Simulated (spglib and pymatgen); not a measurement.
```cif
data_Li6Mg6
_chemical_formula_sum 'Li6 Mg6'
_space_group_name_H-M_alt 'Amm2'
_space_group_IT_number 38
_space_group_name_Hall 'A 2 -2'
_cell_length_a 4.92227
_cell_length_b 3.30160
_cell_length_c 14.81734
_cell_angle_alpha 90.000
_cell_angle_beta 90.000
_cell_angle_gamma 90.000
loop_
_space_group_symop_operation_xyz
  'x, y, z'
  '-x, -y, z'
  '-x, y, z'
  'x, -y, z'
  'x, y+1/2, z+1/2'
  '-x, -y+1/2, z+1/2'
  '-x, y+1/2, z+1/2'
  'x, -y+1/2, z+1/2'
loop_
_atom_site_label
_atom_site_type_symbol
_atom_site_symmetry_multiplicity
_atom_site_Wyckoff_symbol
_atom_site_fract_x
_atom_site_fract_y
_atom_site_fract_z
_atom_site_occupancy
Li1 Li 2 a 0.00000 0.00000 0.30834 1
Li2 Li 2 b 0.50000 0.50000 0.97124 1
Li3 Li 2 b 0.50000 0.50000 0.63377 1
Mg1 Mg 2 a 0.00000 0.00000 0.97010 1
Mg2 Mg 2 a 0.00000 0.00000 0.64642 1
Mg3 Mg 2 b 0.50000 0.50000 0.30346 1
```

Question: List the strongest reflections for Cu Kα radiation (λ = 1.54184 Å).

Answer: Simulated powder pattern, Cu Kα, λ = 1.54184 Å (kinematic, ideal powder, no thermal factors, no anomalous dispersion; the 30 strongest lines at most, above 1 %, up to 2θ = 90°):

```json
[
 {"2θ (°)": "18.02", "d (Å)": "4.922", "I/Imax (%)": "8.4", "hkl": "(100)"},
 {"2θ (°)": "21.68", "d (Å)": "4.100", "I/Imax (%)": "37", "hkl": "(102)"},
 {"2θ (°)": "27.68", "d (Å)": "3.223", "I/Imax (%)": "24", "hkl": "(011)"},
 {"2θ (°)": "30.19", "d (Å)": "2.960", "I/Imax (%)": "23", "hkl": "(104)"},
 {"2θ (°)": "32.62", "d (Å)": "2.745", "I/Imax (%)": "3.8", "hkl": "(013)"},
 {"2θ (°)": "36.38", "d (Å)": "2.470", "I/Imax (%)": "27", "hkl": "(006)"},
 {"2θ (°)": "36.51", "d (Å)": "2.461", "I/Imax (%)": "27", "hkl": "(200)"},
 {"2θ (°)": "37.52", "d (Å)": "2.397", "I/Imax (%)": "100", "hkl": "(113)"},
 {"2θ (°)": "40.92", "d (Å)": "2.205", "I/Imax (%)": "5.1", "hkl": "(015)"},
 {"2θ (°)": "46.42", "d (Å)": "1.956", "I/Imax (%)": "11", "hkl": "(211)"},
 {"2θ (°)": "51.27", "d (Å)": "1.782", "I/Imax (%)": "5.9", "hkl": "(017)"},
 {"2θ (°)": "52.49", "d (Å)": "1.743", "I/Imax (%)": "18", "hkl": "(206)"},
 {"2θ (°)": "55.68", "d (Å)": "1.651", "I/Imax (%)": "7.7", "hkl": "(020)"},
 {"2θ (°)": "55.99", "d (Å)": "1.642", "I/Imax (%)": "3.9", "hkl": "(215)"},
 {"2θ (°)": "60.45", "d (Å)": "1.531", "I/Imax (%)": "3.9", "hkl": "(122)"},
 {"2θ (°)": "61.85", "d (Å)": "1.500", "I/Imax (%)": "2.8", "hkl": "(304)"},
 {"2θ (°)": "64.57", "d (Å)": "1.443", "I/Imax (%)": "5.6", "hkl": "(217)"},
 {"2θ (°)": "64.65", "d (Å)": "1.442", "I/Imax (%)": "4.8", "hkl": "(124)"},
 {"2θ (°)": "65.82", "d (Å)": "1.419", "I/Imax (%)": "3.0", "hkl": "(1 0 10)"},
 {"2θ (°)": "66.21", "d (Å)": "1.411", "I/Imax (%)": "16", "hkl": "(119)"},
 {"2θ (°)": "66.38", "d (Å)": "1.408", "I/Imax (%)": "17", "hkl": "(313)"},
 {"2θ (°)": "68.35", "d (Å)": "1.372", "I/Imax (%)": "7.7", "hkl": "(026)"},
 {"2θ (°)": "68.43", "d (Å)": "1.371", "I/Imax (%)": "7.9", "hkl": "(220)"},
 {"2θ (°)": "77.27", "d (Å)": "1.235", "I/Imax (%)": "2.4", "hkl": "(0 0 12)"},
 {"2θ (°)": "77.58", "d (Å)": "1.231", "I/Imax (%)": "2.6", "hkl": "(400)"},
 {"2θ (°)": "80.06", "d (Å)": "1.199", "I/Imax (%)": "9.3", "hkl": "(226)"},
 {"2θ (°)": "84.23", "d (Å)": "1.150", "I/Imax (%)": "3.1", "hkl": "(411)+(322)"},
 {"2θ (°)": "88.62", "d (Å)": "1.104", "I/Imax (%)": "3.3", "hkl": "(2 0 12)"},
 {"2θ (°)": "88.84", "d (Å)": "1.101", "I/Imax (%)": "3.5", "hkl": "(406)"},
 {"2θ (°)": "89.38", "d (Å)": "1.096", "I/Imax (%)": "6.7", "hkl": "(319)"}
]
```

The structure is the DFT-relaxed one (GGA, GGA+U or r2SCAN) of Materials Project entry mp-976239. Analysis: spglib and pymatgen, 0.01 Å.
